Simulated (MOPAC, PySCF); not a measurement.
CH6Si2, SMILES `C[Si][SiH3]` (lower singlet), neutral singlet in the gas phase. This singlet lies 0.63 eV below the relaxed triplet at the level frozen-core CCSD(T)/cc-pVTZ // B3LYP-D3(BJ)/def2-TZVP (unnamed code).

Z-matrix (Å, degrees):
```
Si
C 1 1.9073
H 2 1.0901 1 113.03
H 2 1.0965 3 108.81 1 122.86
H 2 1.0965 3 108.80 4 114.35
Si 1 2.4110 2 96.95 3 179.96
H 6 1.4896 1 116.47 2 -0.04
H 6 1.4898 7 107.70 4 106.31
H 6 1.4898 7 107.70 8 114.67
```
Charge 0, multiplicity 1.

All levels are single points at this geometry (B3LYP-D3(BJ)/def2-TZVP); Pople sets use spherical d functions. Orbital energies aren't observables, and empty levels follow the basis.

| level | HOMO (eV) | LUMO (eV) | gap (eV) | dipole (D) | vertical IE, Delta-SCF (eV) |
|---|---|---|---|---|---|
| B3LYP-D3(BJ)/def2-TZVP in PySCF | -5.94 | -3.03 | 2.91 | 1.28 | – |
| PBE-D3(BJ)/def2-TZVP in PySCF | -5.15 | -3.71 | 1.44 | 1.35 | – |
| B3LYP/3-21G in PySCF | -5.82 | -3.01 | 2.81 | 1.49 | – |
| M06-2X/6-31G* in PySCF | -6.93 | -1.92 | 5.01 | 1.34 | – |
| PBE/6-31G* in PySCF | -5.02 | -3.60 | 1.42 | 1.53 | 7.94 |
| HF/3-21G in PySCF | -8.20 | 0.30 | 8.50 | 1.49 | – |
| HF/STO-3G in PySCF | -5.46 | 5.69 | 11.15 | 1.10 | – |
| AM1 in MOPAC | -7.95 | -1.49 | 6.46 | 1.73 | – |
| PM7 in MOPAC | -9.05 | -0.48 | 8.57 | 1.97 | – |
